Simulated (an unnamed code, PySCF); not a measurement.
Gas-phase reaction (SMILES): COB(N)N + 4 [H][H] (H2) -> B (BH3) + C (CH4) + 2 N (NH3) + O (H2O); energy of full hydrogenation.

Each molecule is optimised on its own at B3LYP-D3(BJ)/def2-TZVP (unnamed code), one conformer each, not searched for the lowest. Correlated levels leave the core frozen unless marked. No spin-orbit coupling. Non-relativistic. CBS(X,Y): correlation extrapolated as X^-3; Hartree-Fock from the larger set. Thermal terms are rigid-rotor harmonic-oscillator values from B3LYP-D3(BJ) frequencies (unnamed code or PySCF) at 298.15 K and 1 atm. 1 Eh = 627.5095 kcal/mol.

```csv
species,"E, CCSD(T)/CBS(cc-pVTZ,cc-pVQZ) (unnamed code) (Eh)","E, wB97M-V/def2-TZVPD (unnamed code) (Eh)",H - E (Eh)
COB(N)N,-251.75138,-252.02702,0.10798
[H][H] (H2),-1.17450,-1.16077,0.01336
B (BH3),-26.54901,-26.58282,0.03008
C (CH4),-40.45816,-40.49098,0.04840
N (NH3),-56.50369,-56.55014,0.03799
O (H2O),-76.37426,-76.43347,0.02495
```

Problem. Work out ΔE and ΔH at 298.15 K at the first level, then ΔH at the second.

Solution. 
1. ΔE = [(-26.54901) + (-40.45816) + 2×(-56.50369) + (-76.37426)] - [(-251.75138) + 4×(-1.17450)] = 0.06057 Eh = 38.0 kcal/mol at CCSD(T)/CBS(cc-pVTZ,cc-pVQZ).
2. The terms H - E add up to 0.01799 Eh, so ΔH = (0.06057 + (0.01799))×627.5095 = 49.3 kcal/mol.
3. At wB97M-V/def2-TZVPD the same steps give ΔE = 39.3 and ΔH = 50.5 kcal/mol, a shift of +1.2 from the first level.
4. These values are not checked against measurement here, since the tables used lack a sound gas-phase enthalpy of formation for at least one species.
